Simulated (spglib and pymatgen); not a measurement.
The cell below is in an arbitrary setting: basis, origin, orientation and order of atoms are not standard.

```
K3Mn2O8
1.0
   -7.96979     0.00000     0.00000
   -4.32733    -5.87499    -9.24517
    7.96979    -5.87499     0.00000
K Mn O
6 4 16
Direct
  0.71292   0.99651   0.75855
  0.70182   0.49181   0.76325
  0.34152   0.07971   0.17535
  0.49852   0.32521   0.92985
  0.55592   0.75101   0.00405
  0.35262   0.58441   0.17065
  0.13072   0.88771   0.36735
  0.87312   0.70261   0.55245
  0.92372   0.18851   0.56655
  0.18132   0.37361   0.38145
  0.13322   0.27041   0.25505
  0.22082   0.11491   0.64015
  0.83362   0.96131   0.29375
  0.08122   0.78741   0.24185
  0.53282   0.78741   0.69345
  0.12772   0.50281   0.25225
  0.92672   0.57341   0.68165
  0.97322   0.28881   0.69205
  0.52162   0.28881   0.24045
  0.46202   0.80581   0.21965
  0.18072   0.62351   0.63155
  0.97482   0.06261   0.69245
  0.07962   0.01361   0.24145
  0.87372   0.45271   0.30235
  0.92122   0.80581   0.67885
  0.59242   0.27041   0.71425
```

### Question
What is the symmetry of this crystal? Give space group, standard cell and sites.

### Answer
Monoclinic, point group 2/m, Pearson symbol mP26; the primitive cell holds 26 atoms. Sites, in one of the equivalent choices of origin:

Space group P2₁/m (No. 11); a = 7.970 Å, b = 5.875 Å, c = 9.937 Å, α = γ = 90.00°, β = 111.50°

```
atom  site  symmetry       x       y       z
----  ----  --------  ------  ------  ------
K       2e         m  0.1475  0.2500  0.5416
K       2e         m  0.6680  0.7500  0.0463
K       2e         m  0.2045  0.7500  0.2129
Mn      2e         m  0.9249  0.2500  0.1645
Mn      2e         m  0.5527  0.2500  0.3496
O       2e         m  0.4028  0.2500  0.4232
O       2e         m  0.7534  0.2500  0.4755
O       4f         1  0.5284  0.0242  0.2493
O       2e         m  0.7201  0.2500  0.0353
O       2e         m  0.0743  0.2500  0.0854
O       4f         1  0.9498  0.0204  0.2677
```

Structure: Materials Project mp-1194415, relaxed with DFT. By spglib and pymatgen, symprec 0.01 Å.
